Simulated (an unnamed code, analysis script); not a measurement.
### FeBO3: E(q) by the generalised Bloch theorem

It takes space group R-3c (No. 167, trigonal). The conventional cell has a = 4.626 Å, b = 4.626 Å, c = 14.493 Å, α = 90.00°, β = 90.00°, γ = 120.00°. Nearest to Fe lie 6 O at 2.03 Å. B has 3 O at 1.38 Å nearest. Nearest to O lie 1 B at 1.38 Å and 2 Fe at 2.03 Å. Farther neighbours and most contacts between anions are not listed.

- method: PBEsol with U = 4.5 eV on Fe d (ortho-atomic projectors), PAW set soft_1 (files made for PBE); spin spirals by the generalised Bloch theorem, no spin–orbit coupling (and 2 further levels or steps)
- program: the unnamed code and analysis script 1
- settings of one run: cutoff 420 eV, 8×8×8 k-mesh, Fermi-Dirac occupations, smearing width 0.05 eV, cone angle 90 °, directions locked on, wavevectors 7, starting moments 3.95 -3.95 0 0 0 0 0 0 0 0 μB
- notes: In doubt: warnings of the run leave room for a lower electronic state (unnamed code), so energies may not be the lowest and differences between runs may mislead. The program’s warnings: symmetry auto disabled. No spin model is given, since this treatment keeps to cells with one magnetic atom. States with other phases between the sublattices can lie lower than any point of this path.
- lowest point of the path: q = 0
- highest point: 84.6 meV a magnetic atom

No spiral that was run lies below the antiferromagnetic state at q = 0, and winding the moments costs up to 84.6 meV a magnetic atom. The moments change by at most 1 % from their size at q = 0, so they are well localised.

Wall times in the study that this comes from, which may hold more runs than are used here (unnamed code, FeBO3, 10 atoms, cutoff 420 eV), on shared hosts:

| run | level | k-mesh | hardware | runs | wall time |
| --- | --- | --- | --- | --- | --- |
| SCF | PBEsol+U, spin-polarised | 6×6×6 | 2 threads of Arm Neoverse V2 | 2 | 17 to 19 s each |
| SCF, from a saved state | PBEsol+U, spin spiral | 8×8×8 | 4 threads of Arm Neoverse V2 | 7 | 3.8 to 9.4 min each |

Each time is that of one step. Some steps read the files of earlier runs, which need not all be listed here.

[Hosts, paths, dates, database ids (printed as entryN), source tags and the programs' standing remarks are cut or masked in the printed files.]
